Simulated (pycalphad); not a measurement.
Source of the numbers: pycalphad with the COST 507 light-alloy database (1999); pressure 1 atm. No gas phase is included, though pure Al would boil below 3050 K. The data set is of 1999 and partly superseded. Kinetics are ignored, which matters at the lower temperatures.

Molar enthalpy of W-95.3Al (at.%) in equilibrium (SER reference):

```csv
T (K),H (kJ/mol),phases
3050,95.43,LIQUID
2900,90.60,LIQUID
2750,85.78,LIQUID
2600,80.98,LIQUID
2450,76.19,LIQUID
2300,71.40,LIQUID
2150,66.63,LIQUID
2000,61.86,LIQUID
1850,57.10,LIQUID
1700,52.34,LIQUID
1600,49.18,LIQUID
1550,47.59,LIQUID
1400,39.80,LIQUID + AL4W
1250,34.01,LIQUID + AL4W
1050,26.77,LIQUID + AL5W
900,14.01,AL12W + FCC_A1
850,12.40,AL12W + FCC_A1
750,9.33,AL12W + FCC_A1
600,5.00,AL12W + FCC_A1
```

Cooling from 1550 K to 900 K, across the freezing range, releases 33.6 kJ/mol, or 978 J/g. The slope is 32 J/(mol K) in the liquid and 32 J/(mol K) just below the solidus, where it includes any heat of precipitation. Liquidus 1518 K, solidus 934 K. Changes were sought between steps of 50 K, so a narrower field can be missed.

Database names, with the compositions (at.%) that they take in these runs: AL4W: Al 80 W 20; AL5W: Al 83 W 17; AL12W: Al 92 W 8. FCC_A1 is fcc.
